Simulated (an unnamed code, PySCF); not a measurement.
C3H6O2Si, SMILES C1([C@H](O[SiH2]1)C)=O. Atoms are numbered in the order given.

```xyz
12

C      2.1328    -0.0661    -0.0500
C      0.7361    -0.6394    -0.0707
O      0.0886    -0.5816     1.2061
Si    -1.2850     0.3163     0.7829
C     -0.2782     0.1947    -0.8899
O     -0.2430     0.5278    -2.0338
H      2.5624    -0.0968    -1.0621
H      2.1193     0.9787     0.2956
H      2.7737    -0.6466     0.6291
H      0.7481    -1.6809    -0.4473
H     -2.5715    -0.4304     0.9030
H     -1.4055     1.6237     1.4919
```

Coordinates come from a PBE0-D3(BJ)/def2-SVP optimisation. The structure was generated by enumeration; whether it is a known compound was not checked.

Two levels are set side by side: PBE-D3(BJ)/def2-SVP (unnamed code) and PBE0-D3(BJ)/def2-SVP (unnamed code). Each level has its own optimised geometry; the coordinates shown are those of the second. Frequencies come from the Hessian of PySCF at each geometry. Differences are taken from unrounded values.

```csv
quantity,PBE0-D3(BJ)
mean bond length (Å),1.394
bond C1–C2 (Å),1.510
bond C2–O3 (Å),1.433
bond C2–C5 (Å),1.548
bond O3–Si4 (Å),1.695
bond Si4–C5 (Å),1.956
bond C5–O6 (Å),1.192
bond C1–H7 (Å),1.100
bond C1–H8 (Å),1.101
bond C1–H9 (Å),1.099
bond C2–H10 (Å),1.108
bond Si4–H11 (Å),1.492
bond Si4–H12 (Å),1.492
highest harmonic wavenumber (cm⁻¹),3174
mean harmonic wavenumber (cm⁻¹),1252
zero-point energy (kcal/mol),53.70
```

Problem. What does PBE-D3(BJ) give, and how far is it from PBE0-D3(BJ)? (The exact figures need the calculation; the answer reports its results.)

Solution. 
```tsv
quantity	PBE-D3(BJ)	PBE-D3(BJ) minus PBE0-D3(BJ)
mean bond length (Å)	1.406	0.013
bond C1–C2 (Å)	1.519	0.009
bond C2–O3 (Å)	1.448	0.016
bond C2–C5 (Å)	1.559	0.011
bond O3–Si4 (Å)	1.714	0.019
bond Si4–C5 (Å)	1.978	0.022
bond C5–O6 (Å)	1.204	0.012
bond C1–H7 (Å)	1.108	0.008
bond C1–H8 (Å)	1.109	0.008
bond C1–H9 (Å)	1.108	0.008
bond C2–H10 (Å)	1.117	0.010
bond Si4–H11 (Å)	1.506	0.014
bond Si4–H12 (Å)	1.506	0.014
highest harmonic wavenumber (cm⁻¹)	3082	-92
mean harmonic wavenumber (cm⁻¹)	1202	-50
zero-point energy (kcal/mol)	51.57	-2.13
```

GGA bonds tend to be longer and softer than those of functionals with exact exchange. Differences between two approximate levels are no errors against the true value.
